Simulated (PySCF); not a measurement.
PySCF input:

```python
from pyscf import gto, scf, dft

mol = gto.M(
    atom='''
    Bi    0.18917838    0.11713420   -0.42168180
    Cl    0.61899321   -1.96641445    1.04748362
    Cl   -1.54262884    1.39452393    1.01131577
    ''',
    basis='def2-tzvpd',
    ecp='def2-tzvp',
    charge=-1,
    spin=0,
    verbose=4,
)

mf = dft.RKS(mol, xc='bp86').density_fit(auxbasis='def2-universal-jkfit')
mf.grids.level = 3
mf.conv_tol = 1e-9
mf.max_cycle = 100
mf.max_memory = 1500
mf.kernel()
if not mf.converged:
    mf = mf.newton()
    mf.kernel(mf.make_rdm1())
mf.analyze()
```

Problem. Predict the final energy.

Solution. -1135.46174 Eh (BP86/def2-TZVPD).
